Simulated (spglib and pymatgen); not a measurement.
Space group I4/mmm (No. 139); a = b = 3.795 Å, c = 11.464 Å, α = β = γ = 90.00°

```csv
atom,site,symmetry,x,y,z
Sr,2a,4/mmm,0.0000,0.0000,0.0000
Co,4d,-4m2,0.0000,0.5000,0.2500
P,4e,4mm,0.0000,0.0000,0.3460
```

Question: Do the factor-group analysis of the Γ-point phonons.

Answer: Point group 4/mmm, 5 atoms in the primitive cell, 15 modes. Γ = A1g + B1g + 2Eg + 3A2u + 3Eu. Acoustic: A2u + Eu. IR active: 2A2u + 2Eu. Raman active: A1g + B1g + 2Eg. Silent: none. (Labels as in phonopy's character tables, standard setting.)

Question: Which tensor components does the point group allow?

Answer: 
```
Property                                                                                Value
------------------------  -------------------------------------------------------------------
Point group                                                                             4/mmm
Centre of inversion                                                                       yes
Chiral (Sohncke) group                                                                     no
Spontaneous polarisation                                                            forbidden
Dielectric tensor                                       2 independent; non-zero ε11, ε22, ε33
Piezoelectric tensor                                                                 all zero
Elastic tensor            6 independent; non-zero C11, C12, C13, C22, C23, C33, C44, C55, C66
```

(Cartesian frame: a along x, b in the xy plane; Voigt indices.)

Coordinates from mp-5671 of the Materials Project (computed, not measured). (spglib and pymatgen; tolerance 0.01 Å.)
